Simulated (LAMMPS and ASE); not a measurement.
Interatomic potentials scored against PBE on 5 thermal frames of Ge (diamond structure), 64 atoms, from DFT MD at 300 K and 10 GPa (started from the crystal; by its diffusion the run was solid).

Reference: DFT, PBE, plane waves, the unnamed code's default PAW set, run with the unnamed code at one k-point, whose own sampling error enters the misses (most for metals); rms force 0.59 eV/Å, static pressure 10.0 GPa, which carries the basis error of a finite cutoff. Potentials ran in LAMMPS and ASE. The MPtrj networks were trained on PBE and PBE+U, and their training set holds relaxations of crystals, many of these compositions among them. Potentials trained on another functional, or fitted to measurement, also carry the gap between that and the reference.

- SNAP Ge_Zuo_JPCA2020.quadratic.snap: classical MD, LAMMPS pair style snap, file Ge_Zuo_JPCA2020.quadratic.snap
- CHGNet r2SCAN: CHGNet transfer-learned on r2SCAN data
- SNAP Ge_Zuo_JPCA2020.snap: classical MD, LAMMPS pair style snap, file Ge_Zuo_JPCA2020.snap
- CHGNet 0.3.0: CHGNet 0.3.0, trained on MPtrj (PBE and PBE+U)
- SevenNet-0: SevenNet-0, trained on MPtrj
- SevenNet-l3i5: SevenNet-l3i5, trained on MPtrj
- fitted Lennard-Jones: Lennard-Jones 12-6 pair potential, with sigma and epsilon fitted to these very forces
- Ge.tersoff: classical MD, LAMMPS pair style tersoff, file Ge.tersoff
- SiCGe.tersoff-Si(D)-Ge: classical MD, LAMMPS pair style tersoff, file SiCGe.tersoff (SiCGe.tersoff-Si(D)-Ge)

```tsv
potential	force RMSE (eV/Å)	RMSE over rms force	force correlation	relative energy RMSE (meV/atom)	static pressure miss (GPa)
SNAP Ge_Zuo_JPCA2020.quadratic.snap	0.23	0.40	…	3.7	+4.7
CHGNet r2SCAN	0.40	0.69	0.98	2.3	-3.7
SNAP Ge_Zuo_JPCA2020.snap	0.26	0.44	0.90	4.5	+1.1
CHGNet 0.3.0	0.22	0.37	0.94	2.4	+2.3
SevenNet-0	0.20	0.34	0.98	1.6	…
SevenNet-l3i5	0.14	0.24	…	1.2	+0.2
fitted Lennard-Jones	0.21	0.35	0.94	1.7	-37.2
Ge.tersoff	0.35	0.60	0.91	6.9	-8.4
SiCGe.tersoff-Si(D)-Ge	0.37	0.63	0.91	7.1	…
```

### Question
Some entries are withheld; supply them.

### Answer

- SevenNet-0, static pressure miss (GPa): -2.1
- SiCGe.tersoff-Si(D)-Ge, static pressure miss (GPa): -3.6
- SevenNet-l3i5, force correlation: 0.98
- SNAP Ge_Zuo_JPCA2020.quadratic.snap, force correlation: 0.95
